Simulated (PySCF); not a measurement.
Gas-phase reaction: Si2C + 5 CH3 + 3 H ⇌ 2 (CH3)3Si

Energies from PySCF (xtb for GFN2), thermal terms from the rigid-rotor harmonic-oscillator model, ideal gas at 1 bar. S°(298 K) at PBE0/def2-TZVP differs from the NASA 1993 table for Si2C (+23 J/mol/K); whether the harmonic model or the table's entry is off was not settled. † marks an energy on the PBE0/def2-TZVP geometry and frequencies; other levels use their own. Open shells (unrestricted): CH3 (multiplicity 2), H (multiplicity 2), (CH3)3Si (multiplicity 2); the rest are closed-shell singlets. GFN2 has no spin-polarisation term. B3LYP is the form with VWN-RPA correlation. (CH3)3Si: computed as isolated molecules; such fragments, hydroxides, amides, oligomers or adducts are transient or little studied in the gas. The harmonic model lacks anharmonicity and excited electronic states, which grow with temperature; levels with a mode under 35 cm⁻¹ are left out. Internal rotation in (CH3)3Si is treated as a harmonic vibration of one conformer, which makes the entropy rough. Warning, point group unlike the PBE0 one: Si2C (GFN2-xTB).

ΔH° and ΔS° at 298 K: B3LYP/def2-TZVP† -1816 kJ, -908 J/K; GFN2-xTB -2257 kJ, -888 J/K; PBE/def2-TZVP† -1874 kJ, -908 J/K; r2SCAN/def2-TZVP† -1864 kJ, -908 J/K.

Question: With the heat capacities included, give log10 K (1 bar) at 600, 800, 1000, 1400, 2500 K from B3LYP/def2-TZVP†, GFN2-xTB, PBE/def2-TZVP†, r2SCAN/def2-TZVP†.

Answer: 
| T (K) | B3LYP/def2-TZVP† | GFN2-xTB | PBE/def2-TZVP† | r2SCAN/def2-TZVP† |
|---|---|---|---|---|
| 600 | 110.2 | 149.4 | 115.2 | 114.4 |
| 800 | 70.4 | 99.9 | 74.2 | 73.5 |
| 1000 | 46.6 | 70.2 | 49.6 | 49.1 |
| 1400 | 19.6 | 36.5 | 21.7 | 21.4 |
| 2500 | -9.5 | -0.1 | -8.3 | -8.5 |
